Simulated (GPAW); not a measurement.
# Si/Au(110) in an electric field, part 2 of 2

Wanted: the out-of-plane polarisability of Si/Au(110).

GPAW 26.7.0; GPAW, PAW setups; slab in vacuum, relaxation (the session's first sound run).

So far. Step 8 (In a field): The dipole is now 0.0896 e Å, against 0.024 in the run without a field.

## Step 9: In a field

Input file run.py:

```python
import json
import numpy as np
from ase import Atoms
from gpaw import GPAW, PW
from gpaw.external import ConstantElectricField

slab = Atoms(
    ['Au', 'Au', 'Au', 'Au', 'Au', 'Si'],
    positions=[
        [0.00000, 0.00000, 8.00000],
        [2.04000, 1.44250, 9.44250],
        [0.00000, 0.00000, 10.88500],
        [2.04000, 1.44250, 12.47372],
        [-0.00000, -0.00000, 14.04596],
        [2.04000, -0.00000, 15.39150]],
    cell=[[4.08, 0.0, 0.0], [0.0, 2.885, 0.0], [0.0, 0.0, 23.37144]],
    pbc=[True, True, False])

slab.calc = GPAW(mode=PW(400), xc='PBE', kpts={'size': (8, 11, 1), 'gamma': True},
                 occupations={'name': 'fermi-dirac', 'width': 0.1}, nbands='200%',
                 convergence={'density': 1e-05}, maxiter=200,
                 poissonsolver={'dipolelayer': 'xy'},
                 external=ConstantElectricField(0.2, [0, 0, 1]),
                 symmetry={'tolerance': 1e-3}, txt='slab.txt')
result = {}
energy = slab.get_potential_energy()
fermi = slab.calc.get_fermi_level()
v = slab.calc.get_electrostatic_potential().mean((0, 1)) - fermi
n = slab.calc.get_pseudo_density().mean((0, 1))
L = slab.cell[2, 2]
z = np.arange(len(v)) * L / len(v)
low, high = slab.positions[:, 2].min(), slab.positions[:, 2].max()
below, above = np.interp([low - 5.8, high + 5.8], z, v)
slopes = [np.interp(x, z, np.gradient(v, z)) for x in (low - 5.8, high + 5.8)]
eps = np.array([[slab.calc.get_eigenvalues(k, s) for k in range(len(slab.calc.get_ibz_k_points()))]
                for s in range(slab.calc.get_number_of_spins())]) - fermi
top, bottom = eps[eps < 0].max(), eps[eps > 0].min()
dipole = slab.get_dipole_moment()[2]
print(f'energy {energy:.4f} eV, Fermi level {fermi:.4f} eV, dipole {dipole:.5f} e A')
print(f'potential 5.8 A off the faces, from the Fermi level: lower {below:.4f} eV, upper {above:.4f} eV')
print(f'slope of the potential there: lower {slopes[0]:.5f}, upper {slopes[1]:.5f} eV/A')
print(f'nearest levels on the mesh: {top:.4f} and {bottom:.4f} eV')
print('magnetic moment', round(slab.get_magnetic_moment(), 3))
result.update(energy=energy, fermi=fermi, dipole=dipole, below=below, above=above, slopes=slopes, edges=[top, bottom],
              z=z.tolist(), v=v.tolist(), n=n.tolist(), positions=slab.positions.tolist(),
              forces=slab.get_forces(apply_constraint=False).tolist(), moments=slab.get_magnetic_moments().tolist())
json.dump(result, open('result.json', 'w'))
```

Started as:

```sh
$ OMP_NUM_THREADS=1 OPENBLAS_NUM_THREADS=1 python run.py
```

The program printed:

```text
energy -19.4491 eV, Fermi level 0.5578 eV, dipole 0.15474 e A
potential 5.8 A off the faces, from the Fermi level: lower 5.8900 eV, upper 3.5113 eV
slope of the potential there: lower -0.00002, upper 0.00000 eV/A
nearest levels on the mesh: -0.0072 and 0.0488 eV
magnetic moment 0.0
```

It took 6.6 min on 1 thread of Arm Neoverse V1, shared host; peak memory 0.49 GiB.

The electrostatic potential energy of an electron (without an applied field's), less the Fermi level, planar mean oscillates, so the rows of the table below give means over windows of 1.51 Å about each position, cut where the curve ends. Its maxima inside the range that stand out by 2 % of the span (Å: eV): 1.9: 5.89, 8.8: -5.46, 10.2: -5.98, 11.7: -4.21, 13.2: -5.08, 14.8: -7.12. Its minima: 8.0: -12.0, 9.4: -13.1, 10.9: -13.1, 12.4: -13.4, 14.1: -14.5, 15.4: -10.7.

Table of electrostatic potential energy of an electron (without an applied field's), less the Fermi level, planar mean by z; means over each step:

z (Å), electrostatic potential energy of an electron (without an applied field's), less the Fermi level, planar mean (eV) and a bar from the least value:
```
     0.76        5.7 ##############################
     2.27        5.9 ##############################
     3.78        5.9 ##############################
     5.29        5.8 ##############################
     6.80        3.1 #########################
     8.31       -8.4 ####
     9.82       -9.5 ##
    11.33       -8.6 ####
    12.84       -9.1 ###
    14.35      -10.6 
    15.86       -4.6 ###########
    17.37        3.2 #########################
    18.88        3.5 ##########################
    20.39        3.5 ##########################
    21.90        3.5 ##########################
```

The dipole is now 0.155 e Å, against 0.024 in the run without a field.

## Step 10: In a field

run.py: that of step 9 with these lines changed.

```diff
@@ -22,3 +22,3 @@
                  poissonsolver={'dipolelayer': 'xy'},
-                 external=ConstantElectricField(0.2, [0, 0, 1]),
+                 external=ConstantElectricField(0.3, [0, 0, 1]),
                  symmetry={'tolerance': 1e-3}, txt='slab.txt')
```

The program printed:

```text
energy -19.4678 eV, Fermi level 0.5552 eV, dipole 0.21994 e A
potential 5.8 A off the faces, from the Fermi level: lower 6.3962 eV, upper 3.0151 eV
slope of the potential there: lower 0.00001, upper -0.00001 eV/A
nearest levels on the mesh: -0.0073 and 0.0458 eV
magnetic moment 0.0
```

It took 6.1 min on 1 thread; peak memory 0.49 GiB.

The electrostatic potential energy of an electron (without an applied field's), less the Fermi level, planar mean oscillates, so the rows of the table below give means over windows of 1.51 Å about each position, cut where the curve ends. Its maxima inside the range that stand out by 2 % of the span (Å: eV): 2.5: 6.40, 8.8: -5.17, 10.2: -5.83, 11.7: -4.21, 13.2: -5.23, 14.8: -7.44. Its minima: 8.0: -11.7, 9.4: -12.8, 10.9: -13.1, 12.4: -13.5, 14.1: -14.7, 15.4: -11.0.

Table of electrostatic potential energy of an electron (without an applied field's), less the Fermi level, planar mean by z; means over each step:

| z (Å) | electrostatic potential energy of an electron (without an applied field's), less the Fermi level, planar mean (eV) |
| --- | --- |
| 0.76 | 6.19 |
| 2.27 | 6.40 |
| 3.78 | 6.40 |
| 5.29 | 6.35 |
| 6.80 | 3.59 |
| 8.31 | -8.07 |
| 9.82 | -9.29 |
| 11.33 | -8.54 |
| 12.84 | -9.23 |
| 14.35 | -10.8 |
| 15.86 | -4.98 |
| 17.37 | 2.73 |
| 18.88 | 3.01 |
| 20.39 | 3.02 |
| 21.90 | 3.02 |

The dipole is now 0.220 e Å, against 0.024 in the run without a field.

## Step 11: The series

The members are put on one axis.

This step: induced dipole against applied field (GPAW 26.7.0).

Table of dipole along the normal by field:

| field (V/Å) | dipole along the normal (e·Å) |
| --- | --- |
| -0.200 | -0.106 |
| -0.100 | -0.0406 |
| -0.050 | -0.00802 |
| 0.000 | 0.0242 |
| 0.050 | 0.0571 |
| 0.100 | 0.0896 |
| 0.200 | 0.155 |
| 0.300 | 0.220 |

## Step 12: Summary of results

| Quantity | Value |
| --- | --- |
| work function, upper and lower face | 4.508 and 4.885 eV |
| dipole along the normal | 0.0242 e Å |
| induced dipole per field | 0.651 e Å per V/Å |
| out-of-plane polarisability per area, α/(ε0 A) | 10.0 Å |

The field induces 0.651 e Å per V/Å, a polarisable thickness α/(ε0 A) of 10.0 Å beside 7.39 Å between the outermost nuclei. A perfect conductor would give the distance between its two image planes; a dielectric of thickness t gives t(1 - 1/ε). The two faces differ by 0.38 eV, the step that the slab's dipole makes (e p/(ε0 A) gives 0.37 eV), so the dipole layer is needed. The induced dipole is linear in the field over this range. The cell of 11.8 Å² holds one Si, started on one chosen site; other sites and coverages weren't tried. The in-plane lattice was kept as typed, which isn't the functional's own and leaves some strain; spin-orbit coupling and temperature are left out.

[Logs are printed without paths, hosts, clocks, repeated set-up lines and the standing remarks that a program may print on its own settings, such as how far it seeks lower states.]

[Hosts, paths, dates, database ids (printed as entryN), source tags and the programs' standing remarks are cut or masked in the printed files.]
